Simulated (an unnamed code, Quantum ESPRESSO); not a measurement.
# CaICl (P3m1): third-order response, part 3 of 3

Wanted: vibrational spectra of CaICl (P3m1) from linear and non-linear response.

Quantum ESPRESSO 8.0 development, patched; DFT LDA, scalar-relativistic, plane waves, PseudoDojo norm-conserving pseudopotentials.

So far, highest mode moved by the LO-TO term (cm⁻¹): step 9 (modes along a direction of q (1 0 0)) 271; step 10 (q direction 0×0×1) 259. The relaxed cell has a = 4.185, c = 6.103 Å (conventional setting).

The structure was built from a prototype and need not be the compound's stable phase.

**11. Modes along a direction of q (1 1 1)**

dynmat.in reads:

```
 &input
    fildyn='g.dyn',
    asr='crystal',
    fileig='dynmat.eig',
    q(1)=1.0,
    q(2)=1.0,
    q(3)=1.0,
 /
```

Launch:

```sh
$ dynmat.x -in dynmat.in > dynmat.out
```

Log:

```text
[banners, grids, parts of the stress and lines that vanish by symmetry left out]
[banner, memory and clock lines left out]
Program DYNMAT v.8.0dev

     Reading Dynamical Matrix from file g.dyn
     ...Force constants read
     ...epsilon and Z* read
     ...Raman cross sections read
     Acoustic Sum Rule: || Z*(ASR) - Z*(orig)|| =    1.046716E-02
     Acoustic Sum Rule: ||dyn(ASR) - dyn(orig)||=    2.786023E-06

     Polarizability (A^3 units)
     multiply by 0.524986 for Clausius-Mossotti correction (not under assume_isolated = 'mt')
        21.126817    0.000000    0.000000
         0.000000   21.126817   -0.000000
         0.000000    0.000000   17.729017

     IR activities are in (D/A)^2/amu units
     Raman activities are in A^4/amu units
     multiply Raman by 0.075961 for Clausius-Mossotti correction (not under assume_isolated = 'mt')

# mode   [cm-1]    [THz]      IR          Raman   depol.fact
    1     -0.00   -0.0000    0.0000         0.0009    0.1879
    2      0.00    0.0000    0.0000         0.0017    0.1461
[...]
8    221.23    6.6323    3.1620         3.2570    0.0055
    9    266.40    7.9864    4.2017         1.4658    0.0250

[end of the log left out, with the tail of the file of modes that dynmat.x writes under the same name]
```

This step gave:

```
highest mode moved by the LO-TO term : 266.4 cm⁻¹
```

Zone-centre frequencies as printed; negative means imaginary. Modes:

```csv
mode,frequency (cm⁻¹)
1,0
2,0
3,0
4,108.7
5,111.2
6,146.5
7,209.8
8,221.2
9,266.4
```

The field moves 3 modes; the highest of them now lies at 266 cm⁻¹, where the highest that moved away lay at 225.

**12. The same in the unnamed code**

The same cell goes through another code at the same cutoff. The files are of one family, but the unnamed code's library holds files of its own making for some heavy elements, so those for I may differ. Its k mesh is centred on Γ.

This step: DFT LDA, scalar-relativistic, plane waves, norm-conserving pseudopotentials of its library (PseudoDojo's, some remade) (unnamed code).

input.yaml reads:

```yaml
crystal:
  lattice:
    - [4.184803456, 0.0, 0.0]
    - [-2.092401728, 3.6241461027, 0.0]
    - [0.0, 0.0, 6.1031426364]
  atoms:
    - { symbol: Ca, position: [0.0, 0.0, 0.0353665363] }
    - { symbol: Cl, position: [0.3333333333, 0.6666666667, 0.2350883843] }
    - { symbol: I, position: [0.6666666667, 0.3333333333, 0.7295450794] }
kpoints:
  mp_grid: { grid: [6, 6, 4] }
hamiltonian:
  xc: lda
  pseudopotentials: { kind: nc, accuracy: standard }
scf:
  occupations: { method: fixed }
output:
  eigenvalues: true
basis:
  ecutwfc: 979.61
phonons:
  method: dfpt
  dielectric: true
  rigid_motions: translations
  raman: true
```

Launch:

```sh
$ dft run input.yaml --threads 4 --pin off --max-ram 16384MiB --backend cpu --events-out ev --progress --plain --runs-dir out
```

Log:

```text
Engine: dft, aarch64-unknown-linux-gnu
Pseudopotentials: kind: nc
Pseudopotential: Ca, nc, valence charge 10, recommended cutoff 979.609905 eV (normal), Ca.nc.paw (PseudoDojo's, or run here from an input of PseudoDojo's; its table is named by hamiltonian.pseudopotentials.accuracy)
Pseudopotential: Cl, nc, valence charge 7, recommended cutoff 761.918815 eV (normal), Cl.nc.paw (PseudoDojo's, or run here from an input of PseudoDojo's; its table is named by hamiltonian.pseudopotentials.accuracy)
Pseudopotential: I, nc, valence charge 7, recommended cutoff 952.398519 eV (normal), I.nc.paw (PseudoDojo's, or run here from an input of PseudoDojo's; its table is named by hamiltonian.pseudopotentials.accuracy)
Functional definition: SPW92
  exchange = slater_x
  correlation = pw_c
Crystal: 3 atoms, lattice volume = 92.562 Å³
Basis set: ecut = 979.61 eV, 6439 PW (Γ), exchange–correlation on 90×90×128 points (8 copies of the dense FFT grid, shifted against one another)
Bands: 16, of which v1, the nominal top of the filled ones, is band 12 counted from 1 (11 counted from 0)
Symmetry: 6 space group operations
k-points: 47 of 144 (irreducible under 2 space group operations, time reversal used)
Non-local potential: Ca, projectors of the file, l = 0: 2, l = 1: 2, l = 2: 2
Non-local potential: Cl, projectors of the file, l = 0: 2, l = 1: 2, l = 2: 2
Non-local potential: I, projectors of the file, l = 0: 2, l = 1: 2, l = 2: 2, l = 3: 2
Initial density: superposition of atomic densities (chi_scale 0.1, normalization cell, long waves kept (reshape's long-wave potential 0.03 eV rms))
Initial wavefunctions: pseudopotential atomic-orbital guess
Functional: x = slater, c = lda
SCF iter   1: F=—  HF=-1862.170901 eV  |F-HF|=—  |Δ(HF+E_count)|=         —  Δρ=7.32e-2  dr2=1.37e1  ethr=3.10e-3  ⟨swp⟩=10.5  Hψ=5871  notcnv=0  defer=78
preconditioner: auto → Resta (q_TF=auto, 2.179 Å⁻¹)  ε∞=6.1  [insulator: Δε(μ)=1.630 eV  Ē_g=6.846 eV  n_scr=22 (ndim 8)  ℏωp=15.4 eV  f_vac=0.000  ε∞_Penn≈6.1]
SCF iter   2: F=—  HF=-1859.154456 eV  |F-HF|=—  |Δ(HF+E_count)|=    3.02e0  Δρ=1.58e-2  dr2=8.57e-1  ethr=3.10e-3  ⟨swp⟩=5.6  Hψ=2771  notcnv=0  defer=59
SCF iter   3: F=—  HF=-1858.926022 eV  |F-HF|=—  |Δ(HF+E_count)|=   2.28e-1  Δρ=8.17e-3  dr2=1.75e-1  ethr=3.10e-3  ⟨swp⟩=4.4  Hψ=1454  notcnv=0  defer=83
SCF iter   4: F=—  HF=-1858.869308 eV  |F-HF|=—  |Δ(HF+E_count)|=   5.67e-2  Δρ=2.04e-3  dr2=6.45e-3  ethr=7.31e-4  ⟨swp⟩=4.9  Hψ=1711  notcnv=0  defer=86
SCF iter   5: F=—  HF=-1858.869440 eV  |F-HF|=—  |Δ(HF+E_count)|=   1.32e-4  Δρ=7.88e-4  dr2=1.05e-3  ethr=2.69e-5  ⟨swp⟩=4.2  Hψ=1641  notcnv=0  defer=91
SCF iter   6: F=—  HF=-1858.869338 eV  |F-HF|=—  |Δ(HF+E_count)|=   1.02e-4  Δρ=2.63e-4  dr2=1.25e-4  ethr=4.39e-6  ⟨swp⟩=3.4  Hψ=1525  notcnv=0  defer=91
SCF iter   7: F=—  HF=-1858.869314 eV  |F-HF|=—  |Δ(HF+E_count)|=   2.37e-5  Δρ=8.74e-5  dr2=7.07e-6  ethr=5.22e-7  ⟨swp⟩=2.9  Hψ=1412  notcnv=0  defer=91
SCF iter   8: F=—  HF=-1858.869314 eV  |F-HF|=—  |Δ(HF+E_count)|=   1.89e-8  Δρ=2.86e-5  dr2=9.16e-7  ethr=2.94e-8  ⟨swp⟩=2.1  Hψ=1376  notcnv=0  defer=91
SCF iter   9: F=—  HF=-1858.869311 eV  |F-HF|=—  |Δ(HF+E_count)|=   2.86e-6  Δρ=6.85e-6  dr2=5.69e-8  ethr=3.82e-9  ⟨swp⟩=2.7  Hψ=1234  notcnv=0  defer=79
SCF iter  10: F=—  HF=-1858.869311 eV  |F-HF|=—  |Δ(HF+E_count)|=   2.85e-9  Δρ=1.22e-6  dr2=1.70e-9  ethr=2.37e-10  ⟨swp⟩=3.1  Hψ=1455  notcnv=0  defer=79
SCF iter  11: F=—  HF=-1858.869311 eV  |F-HF|=—  |Δ(HF+E_count)|=  1.69e-10  Δρ=2.67e-7  dr2=1.00e-10  ethr=7.10e-12  ⟨swp⟩=2.2  Hψ=1185  notcnv=0  defer=79
SCF iter  12: F=-1858.869311 eV  HF=-1858.869311 eV  |F-HF|=2.50e-12  |Δ(HF+E_count)|=  5.16e-11  Δρ=7.60e-8  dr2=1.21e-11  ethr=1.00e-12  ⟨swp⟩=19.4  Hψ=8637  notcnv=0
SCF 1 converged in 12 iterations: F = -1858.869311 eV  dr2 = 1.21e-11
DFPT response loops at Γ: preconditioner auto → Resta (q_TF=auto, 2.179 Å⁻¹)  ε∞=4.1 (no band partly filled); β = 1.00, the filter's whole step (`scf.mixing.beta` (0.50) is not read by the response loops at its default; to damp them type it under 1.00, their step now; it binds the ground state too); Broyden in place of MSR1
── the response to a field inside a basis, on 8×8×6 k-points: an SCF that follows is theirs, and a resumed run solves both again ──
Bands: 13, of which v1, the nominal top of the filled ones, is band 12 counted from 1 (11 counted from 0)
k-points: 108 of 384 (irreducible under 2 space group operations, time reversal used)
Initial density: handed on by an earlier stage of this run
Initial wavefunctions: pseudopotential atomic-orbital guess (no wavefunctions were taken with the density)
Eigensolver: Dense (108 Hₖ)
SCF iter   1: F=—  HF=-1858.866444 eV  |F-HF|=—  |Δ(HF+E_count)|=         —  Δρ=6.20e-5  dr2=6.39e-7  ethr=1.00e-1
preconditioner: auto → Resta (q_TF=auto, 2.179 Å⁻¹)  ε∞=4.1  [insulator: Δε(μ)=3.562 eV  Ē_g=8.772 eV  n_scr=22 (ndim 8)  ℏωp=15.4 eV  f_vac=0.021  ε∞_Penn≈4.1]
SCF iter   2: F=—  HF=-1858.866444 eV  |F-HF|=—  |Δ(HF+E_count)|=   4.68e-7  Δρ=3.19e-5  dr2=1.57e-7  ethr=2.66e-9
SCF iter   3: F=—  HF=-1858.866445 eV  |F-HF|=—  |Δ(HF+E_count)|=   2.07e-7  Δρ=1.76e-6  dr2=1.56e-9  ethr=6.54e-10
SCF iter   4: F=—  HF=-1858.866445 eV  |F-HF|=—  |Δ(HF+E_count)|=   1.70e-9  Δρ=3.65e-7  dr2=1.39e-10  ethr=6.48e-12
SCF iter   5: F=-1858.866445 eV  HF=-1858.866445 eV  |F-HF|=2.27e-13  |Δ(HF+E_count)|=  8.48e-11  Δρ=9.20e-8  dr2=1.01e-11  ethr=1.00e-12
SCF 1 converged in 5 iterations: F = -1858.866445 eV  dr2 = 1.01e-11
DFPT response loops at Γ: mixed as the last ones told, above
DFPT response loops at Γ: mixed as the last ones told, above
SCF converged after 12 iterations
Free energy (F): -1858.869311 eV
Harris-Foulkes:  -1858.869311 eV  (|F-HF|=2.50e-12)
Internal energy: -1858.869311 eV  (E = F + TS)
E sigma→0 (E₀):  -1858.869311 eV
Fermi energy:    3.666955 eV
--- Per-component energies (eV) ---
  E_band       = -188.276189
  E_kinetic    = 600.292152
  E_local      = -1487.755645  (includes V_loc(G=0)·N_el)
  E_nonlocal   = 202.786552
  E_hartree    = 440.718050
  E_xc         = -429.087303
  E_vxc        = -385.035390  (∫ρ·V_xc dr)
  E_ewald      = -1185.823118
  E_smearing   = -0.000000  (= −TS)
  E_closure    = -0.000000  (closes the sum)
  Σ components = -1858.869311   (vs F -1858.869311, Δ=0.00e0)
--- Band table (eV; the first three rows and the last of 47) ---
  k-point 0: bands = [... 8 lower, 0.9598, 3.2332, 3.6670, 3.6670, 7.6455, 8.2117, 8.2117, 8.3183]
  k-point 1: bands = [... 8 lower, 0.9742, 2.6544, 3.6235, 3.6235, 8.1266, 8.1620, 8.1620, 8.5489]
  k-point 2: bands = [... 8 lower, 0.9888, 1.9469, 3.5803, 3.5803, 8.1134, 8.1134, 8.2382, 9.2544]
  k-point 46: bands = [... 8 lower, 0.8510, 1.9196, 2.5214, 2.7252, 7.7240, 8.6899, 9.0856, 9.6408]
--- Phonons (Γ-DFPT): 6 representative perturbations + reference, on 47 of 144 k-points (Σ response iterations 19) ---
  k mesh reduced under 2 symmetry operations, with k and −k counted as one. Each operation leaves every solved perturbation unchanged. A smaller set is not considered because the run solves the response to a homogeneous field
  ASR residual: 1.101e-4 → 0.000e0 eV/Å²; symmetrization residual: 4.362e-6 eV/Å²
  ASR residual per site (eV/Å²): 8.43e-5 1.10e-4 1.27e-5
  Γ frequencies (cm⁻¹): 0.00 0.00 0.00 108.52 108.52 146.32 209.79 209.79 224.78
  ε∞ (high-frequency dielectric tensor):
        3.846894     0.000000    -0.000000
        0.000000     3.846894    -0.000000
       -0.000000    -0.000000     3.407204
  ε⁰ (static dielectric tensor: ions relaxed, cell fixed):
        6.804313     0.000000     0.000000
        0.000000     6.804313    -0.000000
        0.000000    -0.000000     4.509440
  ε⁰ − ε∞ (ionic part):
        2.957420     0.000000     0.000000
        0.000000     2.957420    -0.000000
        0.000000    -0.000000     1.102235
  softest optical mode at Γ: 108.52 cm⁻¹; the repairs (sum rule, projections) moved no ω² at Γ by more than (1.07 cm⁻¹)²
  Born effective charges Z* (e; rows j = field, columns β = displacement):
    site 0:
         2.48655    0.00000    0.00000
         0.00000    2.48655    0.00000
         0.00000    0.00000    1.71598
    site 1:
        -1.38353   -0.00000   -0.00000
        -0.00000   -1.38353    0.00000
        -0.00000    0.00000   -0.97828
    site 2:
        -1.10302   -0.00000   -0.00000
        -0.00000   -1.10302   -0.00000
        -0.00000   -0.00000   -0.73770
  Z* charge neutrality: 1.201e-3 e pre-enforcement
  solved inside a basis spanned on kpoints, on 8×8×6 k-points: ε∞ is read to err by 1.0e-2, Z* by 1.1e-2 e (field_mesh: kpoints solves on kpoints); Z* is corrected for what the basis lacks
  Raman tensors (in the event stream and the table raman_tensors.tsv): an entry may err by 1.1e-1 Å², one of the second-order susceptibility by 1.0e-1 pm/V (basis, points and sum rule); their sum over the sites missed zero by 7.156e-4 Å² ahead of its enforcement
  optical modes at Γ without the LO–TO term, one row a degenerate level:
      ω (cm⁻¹)  modes    IR ((D/Å)²/amu)  static Raman (Å⁴/amu)  depolarisation
        108.52      2             0.4552                 1.2634           0.750
        146.32      1             0.0001                27.1387           0.128
        209.79      2             9.5970                 0.3033           0.750
        224.78      1             2.4167                 5.2463           0.001
  optical modes at Γ + LO–TO along q̂ = [1.0000, 0.0000, 0.0000]:
      ω (cm⁻¹)  modes    IR ((D/Å)²/amu)  static Raman (Å⁴/amu)  depolarisation
        108.52      1             0.2276                 0.6317           0.750
        111.76      1             0.0616                 0.5297           0.750
        146.32      1             0.0001                27.1387           0.128
        209.79      1             4.7985                 0.1517           0.750
        224.78      1             2.4167                 5.2463           0.001
        270.94      1             4.9645                 2.4544           0.750
  optical modes at Γ + LO–TO along q̂ = [0.0000, 1.0000, 0.0000]:
      ω (cm⁻¹)  modes    IR ((D/Å)²/amu)  static Raman (Å⁴/amu)  depolarisation
        108.52      1             0.2276                 0.6317           0.750
        111.76      1             0.0616                 0.5297           0.750
        146.32      1             0.0001                27.1387           0.128
        209.79      1             4.7985                 0.1517           0.750
        224.78      1             2.4167                 5.2463           0.001
        270.94      1             4.9645                 2.4544           0.750
  optical modes at Γ + LO–TO along q̂ = [0.0000, 0.0000, 1.0000]:
      ω (cm⁻¹)  modes    IR ((D/Å)²/amu)  static Raman (Å⁴/amu)  depolarisation
        108.52      2             0.4552                 1.2634           0.750
        146.33      1             0.0000                27.1780           0.128
        209.79      2             9.5970                 0.3033           0.750
        258.59      1             2.4168                 8.3705           0.044
```

It took 4.4 min on 4 threads; peak memory 2.4 GiB.

Numbers from this step:

```yaml
gap_on_the_k_mesh: 3.507 eV
sum_rule_residual_before_enforcement: 1.10e-4 eV/Å²
miss_of_the_charge_sum_rule: 0.001201 e
estimated_error_of_the_dielectric_tensor: 0.01017
estimated_error_of_the_born_charges: 0.01105 e
highest_optical_zone_centre_mode_no_lo_to_term: 224.8 cm⁻¹
lowest_optical_zone_centre_mode: 108.5 cm⁻¹
mean_high_frequency_dielectric_constant: 3.700
largest_born_charge_in_size_third_of_the_trace: 2.230 e
mean_static_dielectric_constant: 6.039
highest_mode_moved_by_the_lo_to_term: 270.9 cm⁻¹
```

Transverse modes. Lines of the infrared spectrum (strongest = 100):

| position (cm⁻¹) | label | IR intensity ((D/Å)²/amu), degenerate modes summed, relative |
| --- | --- | --- |
| 108 | E | 4.7 |
| 146 | A1 | 0.0 |
| 210 | E | 100 |
| 225 | A1 | 25 |

Activity x (w_L - w)^4 (n + 1)/w, 532 nm, 300 K. Lines of the Raman spectrum (strongest = 100):

```
position (cm⁻¹)  label  Stokes intensity, strongest 100
            108      E                              7.9
            146     A1                              100
            210      E                              0.6
            225     A1                              9.4
```

**13. Side by side: QE PseudoDojo and the unnamed code, library NC**

Worked out from the results:

| Property | Result |
| --- | --- |
| root-mean-square difference | 0.14 cm⁻¹ |
| largest difference | 0.22 cm⁻¹ |

Frequencies side by side, by row:

```
q (reciprocal lattice)  mode  QE PseudoDojo (cm⁻¹)  unnamed, library NC (cm⁻¹)
                 0 0 0     1                     0                          0
                 0 0 0     2                     0                          0
                 0 0 0     3                     0                          0
                 0 0 0     4                 108.7                      108.5
                 0 0 0     5                 108.7                      108.5
                 0 0 0     6                 146.5                      146.3
                 0 0 0     7                 209.8                      209.8
                 0 0 0     8                 209.8                      209.8
                 0 0 0     9                 224.9                      224.8
```

The two runs side by side. Further quantities:

```csv
quantity,QE PseudoDojo,"unnamed code, library NC"
mean ε∞,3.714,3.7
"largest Born charge in size (e; the first before, the second after the charge sum rule)",2.232,2.23
summed IR intensity ((D/Å)²/amu),12.51,12.47
summed Raman activity (Å⁴/amu),32.92,33.95
```

At the zone centre the largest difference (acoustic modes at Γ apart) is 0.10 % of the highest mode; the summed Raman activity differs by 3.0 %.

**14. Results**

| Quantity | Value |
| --- | --- |
| space group after relaxation | P3m1 |
| volume per atom | 30.9 Å³ |
| gap on the k-mesh | 3.51 eV |
| highest optical zone-centre mode (no LO-TO term) | 224.9 cm⁻¹ |
| lowest optical zone-centre mode | 108.7 cm⁻¹ |
| highest mode moved by the LO-TO term | 270.8 cm⁻¹ |
| mean high-frequency dielectric constant | 3.71 |
| largest Born charge in size (third of the trace) | 2.23 e |
| mean static dielectric constant | 6.06 |
| imaginary optical modes at the zone centre (no q mesh in this session) | none |
| largest difference from the unnamed code, library NC | 0.22 cm⁻¹ |

In words: The largest Raman activity of CaICl (P3m1) lies at 147 cm⁻¹ and the strongest infrared line at 210 cm⁻¹ (transverse modes). At the LDA level the optical modes of CaICl (P3m1) at the zone centre (no LO-TO term) run from 109 to 225 cm⁻¹. Along the directions run, the highest mode that the macroscopic field moves lies at 271 cm⁻¹. Lattice motion raises the mean dielectric constant from 3.714 to 6.062. Of the 6 optical modes, 6 are both infrared and Raman active. QE PseudoDojo and the unnamed code, library NC agree to 0.22 cm⁻¹ (0.10 % of the highest mode compared) on all solved modes but the acoustic ones at Γ, without the LO-TO term. These are harmonic frequencies at zero temperature: anharmonic shifts and linewidths and thermal expansion are left out. Spin-orbit coupling is left out, which can matter for the heavy elements here. The build is a development version in which the Raman tensors of release 7.5 are mended; dynmat.x leaves out the electro-optic term of LO lines. The structure is a hypothetical one, built on a prototype.

[Host names and launcher messages were left out of these logs when they were recorded.]

[Logs are printed without paths, hosts, clocks, repeated set-up lines and the standing remarks that a program may print on its own settings, such as how far it seeks lower states.]

[Hosts, paths, dates, database ids (printed as entryN), source tags and the programs' standing remarks are cut or masked in the printed files.]
